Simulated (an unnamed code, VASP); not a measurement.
# Si2Ni: VASP beside the unnamed code, part 2 of 2

Aim: how closely do two programs agree when they are given the same cell, functional and k mesh?  The cell is a member of a volume series, scaled by 1.06 from a relaxed one, so a pressure remains.

VASP 6.6.1 and the unnamed code.

So far: The structure; the unnamed code: zone-centre phonons, LDA.

### 3. VASP: zone-centre phonons, LDA

Level of this step: LDA, zero-moment start; plane waves and PAW (Ni, Si) (VASP).

The same cell, functional (in two slightly different forms), mesh and smearing now go to VASP, with its own data sets and cutoff.

Lines of VASP's logs that name or quote its potential files are left out.

File INCAR:

```
SYSTEM = Si2Ni
PREC = Accurate
ENCUT = 500
EDIFF = 1E-08
NELM = 100
ISMEAR = 0
SIGMA = 0.05
LREAL = .FALSE.
ALGO = Normal
GGA = CA
NBANDS = 16
ISPIN = 2
MAGMOM = 0 0 0
LASPH = .TRUE.
LMAXMIX = 4
LORBIT = 11
LWAVE = .FALSE.
LCHARG = .FALSE.
KPAR = 4
IBRION = 8
ISIF = 2
```

File POSCAR:

```
Si2Ni
1.0
    0.0000000000      2.7277614386      2.7277614386
    2.7277614386      0.0000000000      2.7277614386
    2.7277614386      2.7277614386      0.0000000000
Ni Si
1 2
Direct
    0.0000000000      0.0000000000      0.0000000000
    0.2500000000      0.2500000000      0.2500000000
    0.7500000000      0.7500000000      0.7500000000
```

File KPOINTS:

```
Automatic mesh
0
Gamma
12 12 12
0 0 0
```

The projector-augmented-wave data sets are Ni and Si (LDA family, release 64).

Started as:

```bash
> mpirun -np 4 vasp_std
```

Numbers of over 12 decimals in the logs are rounded to 6 here.

The log of the run:

```text
[banner, memory and clock lines left out]
running    4 mpi-ranks, on    1 nodes
 distrk:  each k-point on    1 cores,    4 groups
 distr:  one band on    1 cores,    1 groups

 POSCAR found type information on POSCAR NiSi
 POSCAR found :  2 types and       3 ions
 LDA part: xc-table for (Slater(with rela. corr.)+CA(PZ))
 , standard interpolation
 POSCAR, INCAR and KPOINTS ok, starting setup
 FFT: planning ... GRIDC
 FFT: planning ... GRID_SOFT
 FFT: planning ... GRID
 WAVECAR not read
 entering main loop
       N       E                     dE             d eps       ncg     rms          rms(c)
DAV:   1     0.606096748150E+02    0.60610E+02   -0.76383E+03  4648   0.111E+03
DAV:   2    -0.184640345817E+02   -0.79074E+02   -0.72253E+02  5064   0.209E+02
DAV:   3    -0.217761017785E+02   -0.33121E+01   -0.32513E+01  6128   0.467E+01
DAV:   4    -0.218295302897E+02   -0.53429E-01   -0.53408E-01  5408   0.577E+00
DAV:   5    -0.218310157479E+02   -0.14855E-02   -0.14854E-02  6112   0.992E-01    0.159E+01
DAV:   6    -0.263874719708E+02   -0.45565E+01   -0.39015E+01  4752   0.147E+02    0.244E+01
DAV:   7    -0.199875145670E+02    0.64000E+01   -0.11927E+01  5752   0.917E+01    0.365E+00
DAV:   8    -0.198857887359E+02    0.10173E+00   -0.15487E+00  6224   0.199E+01    0.265E+00
DAV:   9    -0.198361686219E+02    0.49620E-01   -0.26166E-01  5544   0.898E+00    0.629E-01
DAV:  10    -0.198341923120E+02    0.19763E-02   -0.93745E-03  6568   0.174E+00    0.292E-01
DAV:  11    -0.198338940116E+02    0.29830E-03   -0.83509E-04  6600   0.287E-01    0.561E-02
DAV:  12    -0.198339005404E+02   -0.65288E-05   -0.31447E-05  6000   0.400E-02    0.293E-02
DAV:  13    -0.198338947061E+02    0.58343E-05   -0.80303E-06  6096   0.708E-02    0.816E-03
DAV:  14    -0.198338948153E+02   -0.10923E-06   -0.30714E-06  7032   0.315E-02    0.461E-03
DAV:  15    -0.198338946585E+02    0.15680E-06   -0.44829E-07  6584   0.113E-02    0.174E-03
DAV:  16    -0.198338946222E+02    0.36307E-07   -0.81118E-08  6592   0.539E-03    0.174E-04
DAV:  17    -0.198338946231E+02   -0.84401E-09   -0.10536E-08  2768   0.709E-04
   1 F= -.19833895E+02 E0= -.19832955E+02  d E =-.187883E-02  mag=     0.0000
 Linear response reoptimize wavefunctions to high precision
DAV:   1    -0.198338946232E+02   -0.12233E-09   -0.60284E-10  2920   0.300E-04
DAV:   2    -0.198338946232E+02    0.24784E-10   -0.11865E-10  2560   0.116E-04
 Linear response DOF=           2
 Linear response progress:
  Degree of freedom:   1/  2
       N       E                     dE             d eps       ncg     rms          rms(c)
RMM:   1    -0.193317891713E+00   -0.19332E+00   -0.11472E-01 16148   0.240E+00
RMM:   2    -0.189261178891E+00    0.40567E-02   -0.24799E-03 14932   0.575E-01    0.193E-01
RMM:   3    -0.189105402027E+00    0.15578E-03   -0.33118E-04 16647   0.128E-01    0.113E-01
RMM:   4    -0.189610466606E+00   -0.50506E-03   -0.32636E-04 17431   0.118E-01    0.767E-03
RMM:   5    -0.189582304493E+00    0.28162E-04   -0.59971E-06 17883   0.224E-02    0.494E-03
RMM:   6    -0.189579480995E+00    0.28235E-05   -0.59572E-07 15884   0.865E-03    0.387E-03
RMM:   7    -0.189572256117E+00    0.72249E-05   -0.22756E-07 17469   0.519E-03    0.683E-04
RMM:   8    -0.189567545134E+00    0.47110E-05   -0.19755E-08 18487   0.112E-03    0.272E-04
RMM:   9    -0.189565765404E+00    0.17797E-05   -0.15733E-09 17845   0.321E-04    0.416E-05
RMM:  10    -0.189565617793E+00    0.14761E-06   -0.81973E-10 18704   0.108E-04    0.180E-05
RMM:  11    -0.189565545469E+00    0.72324E-07   -0.10866E-10 19217   0.432E-05    0.624E-06
RMM:  12    -0.189565499815E+00    0.45655E-07   -0.13748E-10 19125   0.236E-05    0.242E-06
RMM:  13    -0.189565495001E+00    0.48140E-08    0.26521E-10 18650   0.184E-05    0.697E-07
 first order change of Fermi-energy  -0.29781E-03
 force on displaced ion       1 direction 1 :  -8.101   0.000   0.000
 Linear response progress:
  Degree of freedom:   2/  2
       N       E                     dE             d eps       ncg     rms          rms(c)
RMM:   1    -0.204893775245E-01   -0.20489E-01    0.27105E-02 44605   0.113E+00
RMM:   2    -0.179189742857E-01    0.25704E-02   -0.14123E-03 27503   0.483E-01    0.940E-02
RMM:   3    -0.180649047279E-01   -0.14593E-03   -0.46832E-04 29958   0.137E-01    0.501E-02
RMM:   4    -0.182055779061E-01   -0.14067E-03   -0.43664E-05 28569   0.522E-02    0.928E-03
RMM:   5    -0.181983426132E-01    0.72353E-05   -0.63940E-06 31048   0.131E-02    0.441E-03
RMM:   6    -0.181892651796E-01    0.90774E-05   -0.14006E-06 30936   0.433E-03    0.113E-03
RMM:   7    -0.181899205224E-01   -0.65534E-06    0.21884E-07 28519   0.230E-03    0.782E-04
RMM:   8    -0.181913736419E-01   -0.14531E-05    0.10271E-07 29928   0.903E-04    0.299E-04
RMM:   9    -0.181906799004E-01    0.69374E-06   -0.11684E-07 31734   0.302E-04    0.723E-05
RMM:  10    -0.181906235439E-01    0.56357E-07   -0.18657E-08 32538   0.942E-05    0.221E-05
RMM:  11    -0.181905597560E-01    0.63788E-07   -0.48605E-09 32360   0.369E-05    0.760E-06
RMM:  12    -0.181905431803E-01    0.16576E-07    0.51311E-10 34224   0.160E-05    0.446E-06
RMM:  13    -0.181905398122E-01    0.33681E-08    0.11266E-09 30926   0.895E-06    0.856E-07
 first order change of Fermi-energy  -0.55212E-05
 force on displaced ion       2 direction 1 :  -6.112  -0.000  -0.000
 Linear response finished
```

Hardware: 4 MPI ranks of AMD EPYC 7R43 (Zen 3), shared host.

OUTCAR, selected parts (step 3):

```text
ion  position               nearest neighbor table
   1  0.000  0.000  0.000-   3 2.36   3 2.36   3 2.36   2 2.36   3 2.36   2 2.36   2 2.36   2 2.36

  LATTYP: Found a face centered cubic cell.
 ALAT       =     5.4555228772

 Subroutine GETGRP returns: Found 48 space group operations
 (whereof 48 operations were pure point group operations)

The static configuration has the point symmetry O_h .

 Found     72 irreducible k-points:

   k-points           NKPTS =     72   k-points in BZ     NKDIM =     72   number of bands    NBANDS=     16

   dimension x,y,z NGX =    28 NGY =   28 NGZ =   28
   dimension x,y,z NGXF=    56 NGYF=   56 NGZF=   56

   ENCUT  =  500.0 eV  36.75 Ry    6.06 a.u.   7.03  7.03  7.03*2*pi/ulx,y,z

   NELECT =      18.0000    total number of electrons

 k-points in reciprocal lattice and weights: Automatic mesh
   0.00000000  0.00000000  0.00000000       0.001
   0.08333333  0.00000000  0.00000000       0.005
   0.16666667  0.00000000  0.00000000       0.005
   0.25000000  0.00000000  0.00000000       0.005
   0.33333333  0.00000000  0.00000000       0.005
   0.41666667  0.00000000  0.00000000       0.005
   0.50000000  0.00000000  0.00000000       0.002
   0.08333333  0.08333333  0.00000000       0.003
   0.16666667  0.08333333  0.00000000       0.014
[...]
-0.33333333  0.50000000  0.16666667       0.007
  -0.25000000  0.50000000  0.25000000       0.003

 average (electrostatic) potential at core
       1 -82.4831       2 -81.8720       3 -81.8720

  Total       -2.1336191     -2.1336191     -2.1336191     -0.0000000     -0.0000000      0.0000000
  in kB      -84.2128397    -84.2128397    -84.2128397     -0.0000000     -0.0000000      0.0000000
  external PRESSURE =     -84.2128397 kB  Pullay stress =       0.0000000 kB

  energy-cutoff  :      500.00
  volume of cell :       40.59
      direct lattice vectors                 reciprocal lattice vectors
     0.000000000  2.727761439  2.727761439    -0.183300487  0.183300487  0.183300487
     2.727761439  0.000000000  2.727761439     0.183300487 -0.183300487  0.183300487
     2.727761439  2.727761439  0.000000000     0.183300487  0.183300487 -0.183300487

 POSITION                                       TOTAL-FORCE (eV/Angst)
 -----------------------------------------------------------------------------------
      0.00000      0.00000      0.00000         0.000000      0.000000      0.000000
      1.36388      1.36388      1.36388         0.000000      0.000000      0.000000
      4.09164      4.09164      4.09164        -0.000000     -0.000000     -0.000000
 -----------------------------------------------------------------------------------
    total drift:                               -0.000000     -0.000000      0.000000

 Eigenvectors and eigenvalues of the dynamical matrix
 ----------------------------------------------------

   1 f  =    8.436866 THz    53.010393 2PiTHz  281.423560 cm-1    34.892059 meV
             X         Y         Z           dx          dy          dz
      0.000000  0.000000  0.000000     0.000000    0.000000    0.000000
      1.363881  1.363881  1.363881     0.491064   -0.182295   -0.474999
      4.091642  4.091642  4.091642    -0.491064    0.182295    0.474999

   2 f  =    8.436866 THz    53.010393 2PiTHz  281.423560 cm-1    34.892059 meV
             X         Y         Z           dx          dy          dz
      0.000000  0.000000  0.000000    -0.000000    0.000000   -0.000000
      1.363881  1.363881  1.363881     0.393194   -0.282980    0.515093
      4.091642  4.091642  4.091642    -0.393194    0.282980   -0.515093

   3 f  =    8.436866 THz    53.010393 2PiTHz  281.423560 cm-1    34.892059 meV
             X         Y         Z           dx          dy          dz
      0.000000  0.000000  0.000000    -0.000000   -0.000000    0.000000
      1.363881  1.363881  1.363881     0.322885    0.621845    0.095154
      4.091642  4.091642  4.091642    -0.322885   -0.621845   -0.095154

   4 f  =    8.302301 THz    52.164896 2PiTHz  276.934954 cm-1    34.335543 meV
             X         Y         Z           dx          dy          dz
      0.000000  0.000000  0.000000     0.508001    0.205612   -0.434853
      1.363881  1.363881  1.363881    -0.366880   -0.148494    0.314053
      4.091642  4.091642  4.091642    -0.366880   -0.148494    0.314053

   5 f  =    8.302301 THz    52.164896 2PiTHz  276.934954 cm-1    34.335543 meV
             X         Y         Z           dx          dy          dz
      0.000000  0.000000  0.000000    -0.404346   -0.160025   -0.548027
      1.363881  1.363881  1.363881     0.292021    0.115571    0.395788
      4.091642  4.091642  4.091642     0.292021    0.115571    0.395788

   6 f  =    8.302301 THz    52.164896 2PiTHz  276.934954 cm-1    34.335543 meV
             X         Y         Z           dx          dy          dz
      0.000000  0.000000  0.000000     0.260533   -0.649272   -0.002638
      1.363881  1.363881  1.363881    -0.188158    0.468907    0.001905
      4.091642  4.091642  4.091642    -0.188158    0.468907    0.001905

   7 f/i=    0.003389 THz     0.021296 2PiTHz    0.113059 cm-1     0.014017 meV
             X         Y         Z           dx          dy          dz
      0.000000  0.000000  0.000000     0.702555   -0.130289   -0.001657
      1.363881  1.363881  1.363881     0.486396   -0.090202   -0.001147
      4.091642  4.091642  4.091642     0.486396   -0.090202   -0.001147

   8 f/i=    0.003389 THz     0.021296 2PiTHz    0.113059 cm-1     0.014017 meV
             X         Y         Z           dx          dy          dz
      0.000000  0.000000  0.000000     0.130157    0.702156   -0.024446
      1.363881  1.363881  1.363881     0.090111    0.486120   -0.016925
      4.091642  4.091642  4.091642     0.090111    0.486120   -0.016925

   9 f/i=    0.003389 THz     0.021296 2PiTHz    0.113059 cm-1     0.014017 meV
             X         Y         Z           dx          dy          dz
      0.000000  0.000000  0.000000     0.006086    0.023734    0.714116
      1.363881  1.363881  1.363881     0.004213    0.016432    0.494400
      4.091642  4.091642  4.091642     0.004213    0.016432    0.494400

 ELASTIC MODULI CONTR FROM IONIC RELAXATION (kBar)
 Direction    XX          YY          ZZ          XY          YZ          ZX
 --------------------------------------------------------------------------------
 XX          -0.0000     -0.0000     -0.0000      0.0000     -0.0000      0.0000
 YY          -0.0000     -0.0000     -0.0000      0.0000     -0.0000      0.0000
 ZZ          -0.0000     -0.0000     -0.0000      0.0000     -0.0000      0.0000
 XY           0.0000      0.0000      0.0000   -437.3383     -0.0000     -0.0000
 YZ          -0.0000     -0.0000     -0.0000     -0.0000   -437.3383      0.0000
 ZX           0.0000      0.0000      0.0000     -0.0000      0.0000   -437.3383
 --------------------------------------------------------------------------------

 magnetization (x)
# of ion       s       p       d       tot
------------------------------------------
    1       -0.000   0.000   0.000   0.000
    2        0.000   0.000   0.000   0.000
    3        0.000   0.000   0.000   0.000
--------------------------------------------------
tot          0.000   0.000   0.000   0.000
```

This run allows spin, but its moments start at zero, where symmetry between the spins tends to hold them, although Ni can carry a moment.

### 4. Differences

Known differences besides the PAW data sets themselves: the two LDA forms differ slightly; the data sets hold 26 valence electrons in the unnamed code (default PAW (the set named soft_2) files) and 18 in VASP; the cutoff is 420 eV in the unnamed code and 500 eV in VASP; the unnamed code makes its cores anew for this functional, VASP keeps those of its LDA data sets. Total energies have different zeros and are not compared.

Both answers:

```csv
quantity,unnamed code,VASP,difference
mode 4 to 6 (cm⁻¹),273.7,276.9,-1.18 %
mode 7 to 9 (cm⁻¹),283.7,281.4,+0.82 %
```

### 5. Outcome

| Quantity | Value |
| --- | --- |
| difference in mode 4 to 6 (zone-centre phonons, LDA, volume scaled by 1.06) | -1.2 % |

In words: The difference in mode 4 to 6 is -1.2 % (zone-centre phonons, LDA), within the 3 % picked in this series as the mark of a large difference. 1 further run on this material is not shown. How closely two codes agree says nothing of how well the functional describes the real material.

[Lines on the potential files, build, host, timing and source positions are cut from VASP's logs without a mark.]

[Logs are printed without paths, hosts, clocks, repeated set-up lines and the standing remarks that a program may print on its own settings, such as how far it seeks lower states.]

[Hosts, paths, dates, database ids (printed as entryN), source tags and the programs' standing remarks are cut or masked in the printed files.]
